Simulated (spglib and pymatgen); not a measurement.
```
CELL_PARAMETERS angstrom
      6.28647    -1.89678     0.00000
      6.28647     1.89678     0.00000
     -2.94403     0.00000    11.07146
ATOMIC_POSITIONS crystal
  Ho 0.69290 0.69290 0.79640
  Ho 0.30660 0.30660 0.19790
  Ho 0.99970 0.99970 0.99480
  Ho 0.11370 0.11370 0.43190
  Mg 0.88560 0.88560 0.57840
  S  0.74320 0.74320 0.35890
  S  0.26650 0.26650 0.64750
  S  0.33900 0.33900 0.94950
  S  0.65960 0.65960 0.05140
  S  0.03610 0.03610 0.77660
  S  0.96200 0.96200 0.21510
  S  0.49510 0.49510 0.50180
```

Give it as an XYZ file.


```xyz
12
Lattice="6.2865 -1.8968 0.0000 6.2865 1.8968 0.0000 -2.9440 0.0000 11.0715" Properties=species:S:1:pos:R:3 pbc="T T T"
Ho     6.3672     0.0000     8.8173
Ho     3.2722     0.0000     2.1910
Ho     9.6405     0.0000    11.0139
Ho     0.1580     0.0000     4.7818
Mg     9.4318     0.0000     6.4037
S      8.2876     0.0000     3.9735
S      1.4444     0.0000     7.1688
S      1.4669     0.0000    10.5124
S      8.1418     0.0000     0.5691
S     -1.8324     0.0000     8.5981
S     11.4619     0.0000     2.3815
S      4.7476     0.0000     5.5557
```

Coordinates from mp-1223962 of the Materials Project (computed, not measured). Worked out with spglib and pymatgen to 0.01 Å.
